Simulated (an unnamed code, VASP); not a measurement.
# SnGe3Te4 in two plane-wave programs, part 2 of 2

Aim: how closely do two programs agree when they are given the same cell, functional and k mesh? The two relaxations start from unlike cells of this crystal (the structure described is the unnamed code's start), so only their ends are compared.

VASP 6.6.1 and the unnamed code.

So far: Starting point; VASP: relaxation of cell and atoms, PBEsol.

## 3. The unnamed code: relaxation of cell and atoms, PBEsol

Level of this step: the unnamed code beside VASP: Kohn-Sham DFT, plane waves, PBEsol (unnamed code).

The unnamed code runs on its PAW soft_1 files.

Its own start cell and the same functional, mesh and smearing now go to the unnamed code.

Input file input.yaml:

```yaml
crystal:
  lattice:
    - [0.0, 6.075, 6.075]
    - [6.075, 0.0, 6.075]
    - [6.075, 6.075, 0.0]
  atoms:
    - { symbol: Te, position: [0.25, 0.25, 0.25] }
    - { symbol: Te, position: [0.25, 0.25, 0.75] }
    - { symbol: Te, position: [0.25, 0.75, 0.25] }
    - { symbol: Te, position: [0.25, 0.75, 0.75] }
    - { symbol: Te, position: [0.75, 0.25, 0.25] }
    - { symbol: Te, position: [0.75, 0.25, 0.75] }
    - { symbol: Te, position: [0.75, 0.75, 0.25] }
    - { symbol: Te, position: [0.75, 0.75, 0.75] }
    - { symbol: Sn, position: [0.0, 0.0, 0.0] }
    - { symbol: Sn, position: [0.0, 0.0, 0.5] }
    - { symbol: Ge, position: [0.0, 0.5, 0.0] }
    - { symbol: Ge, position: [0.0, 0.5, 0.5] }
    - { symbol: Ge, position: [0.5, 0.0, 0.0] }
    - { symbol: Ge, position: [0.5, 0.0, 0.5] }
    - { symbol: Ge, position: [0.5, 0.5, 1.0] }
    - { symbol: Ge, position: [0.5, 0.5, 0.5] }
kpoints:
  mp_grid: { grid: [4, 4, 4] }
scf:
  occupations: { method: fermi_dirac, width: 0.02 }
hamiltonian:
  xc: pbesol
  pseudopotentials: { kind: paw, paw: { folder: soft_1 }, xc_functional: pbe }
basis:
  ecutwfc: 600
output:
  forces: true
  stress: true
relax:
  f_tol: 0.005
  max_steps: 70
  cell: { stress_tol: 0.02, p_target: 0 }
```

Command:

```sh
$ dft run input.yaml --threads 4 --pin off --max-ram 10240MiB --backend cpu --events-out ev --progress --plain --runs-dir out
```

Numbers of over 12 decimals in the logs are rounded to 6 here.

The program printed:

```text
Engine: dft, aarch64-unknown-linux-gnu
Pseudopotentials: kind: paw
Pseudopotential: Te, paw, valence charge 16, recommended cutoff 420 eV (normal), soft_1/Te.paw
Pseudopotential: Sn, paw, valence charge 14, recommended cutoff 420 eV (normal), soft_1/Sn.paw
Pseudopotential: Ge, paw, valence charge 14, recommended cutoff 420 eV (normal), soft_1/Ge.paw
Functional definition: PBEsol
  exchange = pbesol_x
  correlation = pbesol_c
Crystal: 16 atoms, lattice volume = 448.403 Å³
Basis set: ecut = 600 eV, 15065 PW (Γ), exchange–correlation on 144×144×144 points (8 copies of the dense FFT grid, shifted against one another)
Bands: 144, of which v1, the nominal top of the filled ones, is band 120 counted from 1 (119 counted from 0)
Symmetry: 16 space group operations
Space group: Cmmm (ITA 65), of the structure as read, at distance tolerance 7.7e-5 Å
k-points: 18 of 64
Non-local potential: Te, projectors of the file, l = 0: 2, l = 1: 2, l = 2: 2, l = 3: 1
Non-local potential: Sn, projectors of the file, l = 0: 2, l = 1: 2, l = 2: 2, l = 3: 1
Non-local potential: Ge, projectors of the file, l = 0: 2, l = 1: 2, l = 2: 3, l = 3: 1
PAW form: soft (Blöchl's): semilocal exchange-correlation on the pseudo side does not see the compensation charge
PAW frozen core: Te, regenerated for the run's functional, and the local potential with it (the file was generated under x = pbe(κ = 0.804, μ = 0.219515), c = pbe(β = 0.066725))
PAW frozen core: Sn, regenerated for the run's functional, and the local potential with it (the file was generated under x = pbe(κ = 0.804, μ = 0.219515), c = pbe(β = 0.066725))
PAW frozen core: Ge, regenerated for the run's functional, and the local potential with it (the file was generated under x = pbe(κ = 0.804, μ = 0.219515), c = pbe(β = 0.066725))
PAW one-centre angular grid: Te, 590 points (default); XC on 64 Gauss nodes
PAW one-centre angular grid: Sn, 590 points (default); XC on 64 Gauss nodes
PAW one-centre angular grid: Ge, 590 points (default); XC on 64 Gauss nodes
Initial density: superposition of atomic densities (chi_scale 0.1, normalization cell, long waves kept (reshape's long-wave potential 0.01 eV rms))
Initial wavefunctions: pseudopotential atomic-orbital guess
Functional: x = pbesol(κ = 0.804, μ = 0.123457), c = pbesol(β = 0.046)
SCF iter   1: F=—  HF=-92635.254335 eV  |F-HF|=—  |Δ(HF+E_count)|=         —  Δρ=1.10e-2  dr2=5.30e-1  ethr=3.10e-3  ⟨swp⟩=6.1  Hψ=9682  notcnv=0  defer=21
preconditioner: auto → Resta (q_TF=auto, 2.458 Å⁻¹)  ε∞=4.6  [insulator: Δε(μ)=0.363 eV  Ē_g=8.242 eV  σ=0.020 eV  W_gap=0.51  n_scr=112 (ndim 8)  ℏωp=15.7 eV  f_vac=0.000  D(μ)=1.97/eV (n_scr^D=0)  ε∞_Penn≈4.6]
SCF iter   2: F=—  HF=-92635.218450 eV  |F-HF|=—  |Δ(HF+E_count)|=   3.59e-2  Δρ=6.66e-3  dr2=1.67e-1  ethr=2.21e-4  ⟨swp⟩=2.0  Hψ=3133  notcnv=0  defer=274
SCF iter   3: F=—  HF=-92635.224616 eV  |F-HF|=—  |Δ(HF+E_count)|=   6.17e-3  Δρ=1.35e-3  dr2=9.22e-3  ethr=6.95e-5  ⟨swp⟩=3.1  Hψ=4643  notcnv=0  defer=274
SCF iter   4: F=—  HF=-92635.223547 eV  |F-HF|=—  |Δ(HF+E_count)|=   1.07e-3  Δρ=4.50e-4  dr2=1.27e-3  ethr=3.84e-6  ⟨swp⟩=2.0  Hψ=3915  notcnv=0  defer=274
SCF iter   5: F=—  HF=-92635.223551 eV  |F-HF|=—  |Δ(HF+E_count)|=   4.40e-6  Δρ=1.61e-4  dr2=1.60e-4  ethr=5.30e-7  ⟨swp⟩=2.0  Hψ=3759  notcnv=0  defer=274
SCF iter   6: F=—  HF=-92635.223547 eV  |F-HF|=—  |Δ(HF+E_count)|=   4.15e-6  Δρ=6.31e-5  dr2=2.77e-5  ethr=6.68e-8  ⟨swp⟩=2.0  Hψ=3760  notcnv=0  defer=274
SCF iter   7: F=—  HF=-92635.223478 eV  |F-HF|=—  |Δ(HF+E_count)|=   6.92e-5  Δρ=1.68e-5  dr2=1.47e-6  ethr=1.16e-8  ⟨swp⟩=2.0  Hψ=3430  notcnv=0  defer=274
SCF iter   8: F=—  HF=-92635.223479 eV  |F-HF|=—  |Δ(HF+E_count)|=   1.14e-6  Δρ=3.76e-6  dr2=4.98e-8  ethr=4.17e-11  ⟨swp⟩=3.0  Hψ=10746  notcnv=0
SCF iter   9: F=-92635.223479 eV  HF=-92635.223479 eV  |F-HF|=8.31e-9  |Δ(HF+E_count)|=   6.24e-8  Δρ=1.21e-6  dr2=7.14e-9  ethr=2.08e-11  ⟨swp⟩=4.1  Hψ=8426  notcnv=0
SCF 1 converged in 9 iterations: F = -92635.223479 eV  dr2 = 7.14e-9
  greatest PAW one-centre occupation: 0.998 electrons in one spin orbital (limit 2), on the Ge atom at site 15 (counted from 0), in its partial waves of l = 2
relax step   1: F+E_penalty+E_count = -92635.22347910 eV  Δ(F+E_penalty+E_count) = +0.000e0 eV  max|allowed force component| = 4.512e-1 eV/Å  Δτ_max = 0.0000 Å  P = -1.564 GPa  Ω = 448.403 Å³  (9 SCF iters, dr2 threshold 1.00e-7 eV, accepted)
[...]
relax step   3: F+E_penalty+E_count = -92635.50911208 eV  Δ(F+E_penalty+E_count) = -1.849e-1 eV  max|allowed force component| = 2.883e-2 eV/Å  Δτ_max = 0.0958 Å  P = -0.190 GPa  Ω = 434.563 Å³  energy of the carried Pulay correction = +2.956e-4 eV  (7 SCF iters, dr2 threshold 1.60e-6 eV, accepted)
[...]
relax step   4: F+E_penalty+E_count = -92635.51080413 eV  Δ(F+E_penalty+E_count) = -1.692e-3 eV  max|allowed force component| = 2.522e-3 eV/Å  Δτ_max = 0.0057 Å  P = -0.014 GPa  Ω = 433.125 Å³  energy of the carried Pulay correction = +3.268e-4 eV  (6 SCF iters, dr2 threshold 1.04e-7 eV, accepted)
[...]
relax step   5: F+E_penalty+E_count = -92635.51046897 eV  Δ(F+E_penalty+E_count) = +3.352e-4 eV  max|allowed force component| = 2.534e-3 eV/Å  Δτ_max = 0.0000 Å  P = -0.014 GPa  Ω = 433.125 Å³  stress off target by 1.88e-2 GPa  SCF on the basis re-selected at this cell (its energy is not comparable with the rows above)  (7 SCF iters)
basis re-selected at this cell: Δ(F+E_penalty+E_count) = +3.352e-4 eV, ΔP = +0.000 GPa vs the last step (what re-selecting the basis moved, of the pressure what is left beyond the Pulay correction that the steps carried, after the strain that the cell walked since its last selection, with what the two solves' SCF thresholds leave and, on support functions, any second-order correction that the steps lacked; it is no m [...]
SCF converged after 7 iterations
Free energy (F): -92635.510469 eV
Harris-Foulkes:  -92635.510469 eV  (|F-HF|=0.00e0)
Internal energy: -92635.508815 eV  (E = F + TS)
E sigma→0 (E₀):  -92635.509642 eV
Entropy (-TS):   -0.001654 eV (-0.103 meV/atom)
Fermi energy:    9.967676 eV
--- Per-component energies (eV) ---
  E_band       = -2978.418219
  E_kinetic    = 2264.115435
  E_local      = -26937.680520  (includes V_loc(G=0)·N_el)
  E_nonlocal   = 2123.644677
  E_hartree    = 13217.669345
  E_xc         = -1653.629948
  E_vxc        = -1372.049058  (∫ρ·V_xc dr)
  E_paw        = -57132.461765  (= ΣΔE_a)
  E_vpaw       = -5491.787491  (= ΣTr[D̂ρ^β])
  E_aug_tail   = 0.000151  (compensation charges beyond the density's cutoff)
  E_ewald      = -24526.241986
  E_core_change = 9.075796  (= ΣΔE_core)
  E_smearing   = -0.001654  (= −TS)
  E_closure    = 0.000000  (closes the sum)
  Σ components = -92635.510469   (vs F -92635.510469, Δ=0.00e0)
--- Forces (eV/Å), atoms counted from 1 ---
  atom   1  Te     0.00000000     0.00000000     0.00182108
  atom   2  Te     0.00000000     0.00000000     0.00182108
  atom   3  Te    -0.00253372     0.00253372    -0.00000000
  atom   4  Te    -0.00253372     0.00253372    -0.00000000
  atom   5  Te     0.00253372    -0.00253372     0.00000000
  atom   6  Te     0.00253372    -0.00253372     0.00000000
  atom   7  Te     0.00000000    -0.00000000    -0.00182108
  atom   8  Te     0.00000000    -0.00000000    -0.00182108
  atom   9  Sn     0.00000000     0.00000000    -0.00000000
  atom  10  Sn     0.00000000     0.00000000    -0.00000000
  atom  11  Ge    -0.00000000    -0.00000000    -0.00000000
  atom  12  Ge    -0.00000000    -0.00000000     0.00000000
  atom  13  Ge     0.00000000     0.00000000     0.00000000
  atom  14  Ge     0.00000000     0.00000000     0.00000000
  atom  15  Ge    -0.00000000     0.00000000     0.00000000
  atom  16  Ge    -0.00000000     0.00000000     0.00000000
  max |Σ_I F_I| component: 2.60e-18 eV/Å
--- Stress (GPa, compression-positive) ---
       -0.014156       0.004611       0.000000
        0.004611      -0.014156       0.000000
        0.000000       0.000000      -0.012893
  P = ⅓ Tr σ = -0.0137 GPa (-0.137 kbar)
--- Relaxed structure (4 steps of the walk, 4 accepted, 1 SCFs on fresh bases) ---
  F+E_penalty+E_count = -92635.51046897 eV   max|allowed force component| = 2.534e-3 eV/Å   (the final SCF, on the basis selected at the relaxed cell)
  cell:  # Å, volume = 433.1249 Å³
    - [-0.00608455, 6.005494, 6.004629]
    - [6.005494, -0.00608455, 6.004629]
    - [5.999409, 5.999409, 0]
  atoms:
    - { symbol: Te, position: [0.256093, 0.256093, 0.243907] }
    - { symbol: Te, position: [0.256093, 0.256093, 0.743907] }
    - { symbol: Te, position: [0.262219, 0.737781, 0.250000] }
    - { symbol: Te, position: [0.262219, 0.737781, 0.750000] }
    - { symbol: Te, position: [0.737781, 0.262219, 0.250000] }
    - { symbol: Te, position: [0.737781, 0.262219, 0.750000] }
    - { symbol: Te, position: [0.743907, 0.743907, 0.256093] }
    - { symbol: Te, position: [0.743907, 0.743907, 0.756093] }
    - { symbol: Sn, position: [-2.1416339209590171e-19, 2.1416339209590268e-19, -1.2135925552101112e-18] }
    - { symbol: Sn, position: [0, 0, 0.5] }
    - { symbol: Ge, position: [0.0, 0.500000, 0.0] }
    - { symbol: Ge, position: [2.7755575615628914e-17, 0.500000, 0.5] }
    - { symbol: Ge, position: [0.500000, 0.0, 0.0] }
    - { symbol: Ge, position: [0.500000, 2.7755575615628914e-17, 0.5] }
    - { symbol: Ge, position: [0.500000, 0.500000, 1.0] }
    - { symbol: Ge, position: [0.500000, 0.500000, 0.5] }
```

Together with a second run for the bands and any earlier pass of the relaxation (not shown), it took 3.5 min on 4 threads of Arm Neoverse V1, shared host.

## 4. Side by side

Known differences besides the potentials themselves: the data sets hold 240 valence electrons in the unnamed code (on its PAW soft_1 files) and 160 in VASP; the cutoff is 600 eV in the unnamed code and 500 eV in VASP; the unnamed code makes its cores anew for this functional, VASP keeps those of its PBE data sets; the unnamed code adds a Pulay correction to the stress that steers its cell, VASP none. Total energies have different zeros and are not compared.

Compared:

```csv
quantity,unnamed code,VASP,difference
volume (Å³),433.12,432.98,+0.03 %
"edge a after relaxation, in the typed setting (Å)",8.492,8.492,+0.01 %
"edge c after relaxation, in the typed setting (Å)",8.484,8.488,-0.05 %
```

## 5. What came out

```
difference in edge c after relaxation, in the typed setting (relaxation of cell and atoms, PBEsol) : -0.047 %
```

What this shows: The difference in edge c after relaxation, in the typed setting is -0.047 % (relaxation of cell and atoms, PBEsol), within the 1.2 % picked in this series as the mark of a large difference, as far as the stopping tolerances let one tell. The data sets hold unlike numbers of valence electrons (240 in the unnamed code and 160 in VASP), so part of the differences may come from the potentials. 1 further pair of this series is not shown here. Such differences can come from data sets, numerical settings and the points named under the comparisons, not from the functional's error against experiment.

[Lines on the potential files, build, host, timing and source positions are cut from VASP's logs without a mark.]

[Logs are printed without paths, hosts, clocks, repeated set-up lines and the standing remarks that a program may print on its own settings, such as how far it seeks lower states.]

[Hosts, paths, dates, database ids (printed as entryN), source tags and the programs' standing remarks are cut or masked in the printed files.]

[VASP runs that did not converge can be left out without a line of their own.]
